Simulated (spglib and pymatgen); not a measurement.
**Cs2KAgF6 in Fm-3m**

```cif
data_Ag4Cs8F24K4
_chemical_formula_sum 'K4 Cs8 Ag4 F24'
_space_group_name_H-M_alt 'Fm-3m'
_space_group_IT_number 225
_space_group_name_Hall '-F 4 2 3'
_cell_length_a 9.40711
_cell_length_b 9.40711
_cell_length_c 9.40711
_cell_angle_alpha 90.000
_cell_angle_beta 90.000
_cell_angle_gamma 90.000
loop_
_atom_site_label
_atom_site_type_symbol
_atom_site_symmetry_multiplicity
_atom_site_Wyckoff_symbol
_atom_site_fract_x
_atom_site_fract_y
_atom_site_fract_z
_atom_site_occupancy
K1 K 4 b 0.50000 0.50000 0.50000 1
Cs1 Cs 8 c 0.25000 0.25000 0.25000 1
Ag1 Ag 4 a 0.00000 0.00000 0.00000 1
F1 F 24 e 0.00000 0.00000 0.22602 1
```

Question: Describe the stacking of atomic layers parallel to (110) and the surface mesh of an ideal cut.

Answer: Surface mesh 6.652 Å × 9.407 Å, angle 90.0°, area 62.57 Å². The stacking repeats (up to a lateral shift) every 3.326 Å. Layers (atoms within 0.1 Å grouped), per mesh:

| layer | height (Å) | atoms | gap to next (Å) |
|---|---|---|---|
| 1 | 0.00 | F2 | 0.32 |
| 2 | 0.32 | F2 | 1.50 |
| 3 | 1.82 | Ag F2 K Cs2 | 1.50 |

The structure is the DFT-relaxed one (GGA, GGA+U or r2SCAN) of Materials Project entry mp-13687. Analysis: spglib and pymatgen, 0.01 Å.
